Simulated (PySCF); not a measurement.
H8GeO2Si2, SMILES [SiH3][Ge]([OH])([OH])[SiH3] (PBE0/def2-SVP optimised geometry):

```
13

O     -0.721    -1.578     1.466
Ge    -0.148    -0.721     0.000
O     -0.725    -1.573    -1.466
Si     2.255    -0.721     0.000
Si    -1.311     1.356     0.000
H     -0.230    -2.384     1.657
H     -0.277    -2.412    -1.626
H      2.745    -2.138    -0.010
H      2.782    -0.047     1.225
H      2.783    -0.027    -1.214
H     -0.935     2.128    -1.222
H     -0.915     2.138     1.210
H     -2.783     1.113     0.014
```

Level of theory: PBE0/def2-TZVP run with PySCF.

**Question.** What are the frontier orbital energies and the dipole moment?

**Answer.** HOMO-2 -8.84 eV, HOMO-1 -8.71 eV, HOMO -7.58 eV, LUMO -0.71 eV, LUMO+1 -0.32 eV; dipole moment 2.08 D.

On the same geometry PBE/def2-TZVP run with PySCF 2.14.0 gives HOMO-2 -7.43 eV, HOMO-1 -7.00 eV, HOMO -6.41 eV, LUMO -1.49 eV, LUMO+1 -1.15 eV; dipole moment 1.92 D.

Meta-Löwdin charges at PBE0/def2-TZVP: O1 -0.74, Ge2 0.80, O3 -0.74, Si4 0.16, Si5 0.22, H6 0.34, H7 0.34, H8 -0.07, H9 -0.06, H10 -0.06, H11 -0.06, H12 -0.07, H13 -0.05.
